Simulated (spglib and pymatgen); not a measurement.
```cif
data_Bi4Ni4Pr2
_chemical_formula_sum 'Pr2 Ni4 Bi4'
_space_group_name_H-M_alt 'P4/nmm :1'
_space_group_IT_number 129
_space_group_name_Hall 'P 4ab 2ab -1ab'
_cell_length_a 4.65198
_cell_length_b 4.65198
_cell_length_c 10.34937
_cell_angle_alpha 90.000
_cell_angle_beta 90.000
_cell_angle_gamma 90.000
loop_
_space_group_symop_operation_xyz
  'x, y, z'
  '-y+1/2, x+1/2, z'
  '-x, -y, z'
  'y+1/2, -x+1/2, z'
  'x+1/2, -y+1/2, -z'
  '-y, -x, -z'
  '-x+1/2, y+1/2, -z'
  'y, x, -z'
  '-x+1/2, -y+1/2, -z'
  'y, -x, -z'
  'x+1/2, y+1/2, -z'
  '-y, x, -z'
  '-x, y, z'
  'y+1/2, x+1/2, z'
  'x, -y, z'
  '-y+1/2, -x+1/2, z'
loop_
_atom_site_label
_atom_site_type_symbol
_atom_site_symmetry_multiplicity
_atom_site_Wyckoff_symbol
_atom_site_fract_x
_atom_site_fract_y
_atom_site_fract_z
_atom_site_occupancy
Pr1 Pr 2 c 0.00000 0.50000 0.23071 1
Ni1 Ni 2 a 0.00000 0.00000 0.00000 1
Ni2 Ni 2 c 0.50000 0.00000 0.37394 1
Bi1 Bi 2 b 0.50000 0.50000 0.50000 1
Bi2 Bi 2 c 0.50000 0.00000 0.12497 1
```

Task: Do the factor-group analysis of the Γ-point phonons.

Result: Point group 4/mmm, 10 atoms in the primitive cell, 30 modes. Γ = 3A1g + 2B1g + 5Eg + 5A2u + 5Eu. Acoustic: A2u + Eu. IR active: 4A2u + 4Eu. Raman active: 3A1g + 2B1g + 5Eg. Silent: none. (Labels as in phonopy's character tables, standard setting.)

Task: State what symmetry allows for the dielectric, piezoelectric and elastic tensors.

Result: 
| Quantity | Result |
|---|---|
| Point group | 4/mmm |
| Centre of inversion | yes |
| Chiral (Sohncke) group | no |
| Spontaneous polarisation | forbidden |
| Dielectric tensor | 2 independent; non-zero ε11, ε22, ε33 |
| Piezoelectric tensor | all zero |
| Elastic tensor | 6 independent; non-zero C11, C12, C13, C22, C23, C33, C44, C55, C66 |

(Cartesian frame: a along x, b in the xy plane; Voigt indices.)

The structure is the DFT-relaxed one (GGA, GGA+U or r2SCAN) of Materials Project entry mp-1080179. Worked out with spglib and pymatgen to 0.01 Å.
